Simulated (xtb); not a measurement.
Au(CNMe) (C2H3AuN), SMILES C[N+]#[C-]->[Au+], charge +1, multiplicity 1. All values are semi-empirical tight-binding results from xtb (GFN2-xTB unless named), good for trends rather than for accurate numbers. Geometry: GFN2-xTB. The spin state was assumed, not searched. The isomer is the one that the SMILES or the coordinates give; other isomers of the formula were not compared.

Optimised geometry:

```xyz
7

Au    -0.5297    -0.3814    -0.3187
C      2.6849     1.9297     1.6219
N      1.6853     1.2155     1.0102
C      0.8481     0.6146     0.5031
H      2.4018     2.9836     1.6714
H      3.6091     1.8275     1.0484
H      2.8387     1.5455     2.6329
```
Charge +1, spin multiplicity 1.

For metal compounds this method's bond lengths and energies can be far off.

```yaml
point_group_as_xtb_finds_it: C3v
orbital_gap: 4.38 eV
zero_point_energy: 28.5 kcal/mol
G − E(el) at 298.15 K (modified RRHO): 10.3 kcal/mol
```

Computed atomic charges and the Wiberg bond orders between heavy atoms:
charges (e) Au1 0.46, C2 -0.08, N3 0.14, C4 0.02, H5 0.15, H6 0.15, H7 0.15. Bond orders C2–N3 1.06, Au1–C4 0.99, N3–C4 2.61.
